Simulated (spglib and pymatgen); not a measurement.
Space group P-42₁m (No. 113); a = b = 7.262 Å, c = 4.741 Å, α = β = γ = 90.00°

```json
[
 {"atom": "Tm", "site": "4e", "symmetry": "..m", "x": "0.1578", "y": "0.3422", "z": "0.5108"},
 {"atom": "Be", "site": "4e", "symmetry": "..m", "x": "0.1371", "y": "0.6371", "z": "0.0421"},
 {"atom": "Si", "site": "2a", "symmetry": "-4..", "x": "0.0000", "y": "0.0000", "z": "0.0000"},
 {"atom": "O", "site": "2c", "symmetry": "2.mm", "x": "0.0000", "y": "0.5000", "z": "0.1875"},
 {"atom": "O", "site": "4e", "symmetry": "..m", "x": "0.3590", "y": "0.1410", "z": "0.2932"},
 {"atom": "O", "site": "8f", "symmetry": "1", "x": "0.1624", "y": "0.0836", "z": "0.7962"}
]
```

Expand the sites to the full conventional cell.

24 atoms, in fractional coordinates:

```csv
atom,x,y,z
Tm,0.1578,0.3422,0.5108
Tm,0.3422,0.8422,0.4892
Tm,0.6578,0.1578,0.4892
Tm,0.8422,0.6578,0.5108
Be,0.1371,0.6371,0.0421
Be,0.3629,0.1371,0.9579
Be,0.6371,0.8629,0.9579
Be,0.8629,0.3629,0.0421
Si,0.0000,0.0000,0.0000
Si,0.5000,0.5000,0.0000
O,0.0000,0.5000,0.1875
O,0.5000,0.0000,0.8125
O,0.1410,0.6410,0.7068
O,0.3590,0.1410,0.2932
O,0.6410,0.8590,0.2932
O,0.8590,0.3590,0.7068
O,0.0836,0.8376,0.2038
O,0.1624,0.0836,0.7962
O,0.3376,0.5836,0.2038
O,0.4164,0.3376,0.7962
O,0.5836,0.6624,0.7962
O,0.6624,0.4164,0.2038
O,0.8376,0.9164,0.7962
O,0.9164,0.1624,0.2038
```

Coordinates from mp-1207992 of the Materials Project (computed, not measured). (spglib and pymatgen; tolerance 0.01 Å.)
